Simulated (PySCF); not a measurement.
The numbers are results of PBE-D3(BJ)/def2-TZVP // PBE-D3(BJ)/def2-SVP run with PySCF 2.14.0, not measurements. All species are isolated molecules in the gas phase. Excitations are Tamm–Dancoff values on a coarser integration grid. The basis has no diffuse functions, so Rydberg states are missing or too high.

Reference species: [B(F)3(NH3)] (neutral, multiplicity 1).

- S1 oscillator strength = 0.000
- S1–T1 gap (TDA) = 0.02 eV
- HOMO = -8.11 eV
- LUMO = -1.08 eV

After one change: the S1 oscillator strength is nearly the same; the S1–T1 gap (TDA) stays essentially unchanged; the HOMO increases by 0.09 eV; the LUMO falls by 0.97 eV.

Q: What was changed between the two runs? The new species is one of these.
(A) [B(F)3(N(CH3)3)]
(B) [B(F)3(CH3OH)]
(C) [B(F)3(H2O)]
(D) [B(F)3(CH3CN)]

A: D, [B(F)3(CH3CN)]
